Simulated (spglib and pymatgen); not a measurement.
TmCuPb in P6₃mc

Space group P6₃mc (No. 186); a = b = 4.5347 Å, c = 7.2768 Å, α = β = 90.00°, γ = 120.00°

```json
[
 {"atom": "Tm", "site": "2a", "symmetry": "3m.", "x": "0.0000", "y": "0.0000", "z": "0.4938"},
 {"atom": "Cu", "site": "2b", "symmetry": "3m.", "x": "0.6667", "y": "0.3333", "z": "0.3285"},
 {"atom": "Pb", "site": "2b", "symmetry": "3m.", "x": "0.3333", "y": "0.6667", "z": "0.2239"}
]
```

**Question.** How many optical modes are there at Γ, of which symmetry, and which show in IR and Raman spectra?

**Answer.** Point group 6mm, 6 atoms in the primitive cell, 18 modes. Γ = 3A1 + 3B1 + 3E1 + 3E2. Acoustic: A1 + E1. IR active: 2A1 + 2E1. Raman active: 2A1 + 2E1 + 3E2. Silent: 3B1. (Labels as in phonopy's character tables, standard setting.)

**Question.** State what symmetry allows for the dielectric, piezoelectric and elastic tensors.

**Answer.** 
- Point group = 6mm
- Centre of inversion = no
- Chiral (Sohncke) group = no
- Spontaneous polarisation = allowed, components z
- Dielectric tensor = 2 independent; non-zero ε11, ε22, ε33
- Piezoelectric tensor = 3 independent; non-zero d15, d24, d31, d32, d33
- Elastic tensor = 5 independent; non-zero C11, C12, C13, C22, C23, C33, C44, C55, C66

(Cartesian frame: a along x, b in the xy plane; Voigt indices.)

Structure: Materials Project mp-20663, relaxed with DFT. (spglib and pymatgen; tolerance 0.01 Å.)
